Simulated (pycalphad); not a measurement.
# Solubility of Mg in fcc Fe

Computed with pycalphad from the COST 507 light-alloy database (1999), at 1 atm. No gas phase is included, though pure Mg would boil below 1650 K. These are 1990s assessments: newer ones move some temperatures and phases.

Each column gives the Mg content (at.%) of the matrix in two-phase equilibrium with that one phase alone, all others suspended, so the columns of phases that are not stable there are metastable solubilities; "dissolved" means that the alloy named is a single phase.

| T (K) | against hcp | stable phases of Fe-15Mg (at.%) |
|---|---|---|
| 1210 | 0.13 | fcc + liquid |
| 1260 | 0.18 | fcc + liquid |
| 1320 | 0.24 | fcc + liquid |
| 1370 | 0.30 | fcc + liquid |
| 1430 | 0.39 | fcc + liquid |
| 1480 | 0.47 | fcc + liquid |
| 1540 | 0.59 | fcc + liquid |
| 1590 | 0.71 | fcc + liquid |
| 1650 | 0.86 | fcc + liquid |

Task: Fit ln x(Mg) against 1/T for the solubility against hcp (mole fractions, points under 5 at.%).

Result: The slope gives Q ≈ 70 kJ per mole of dissolved Mg, with a prefactor of about 1.4; the line misses the points by up to 0.74 %.
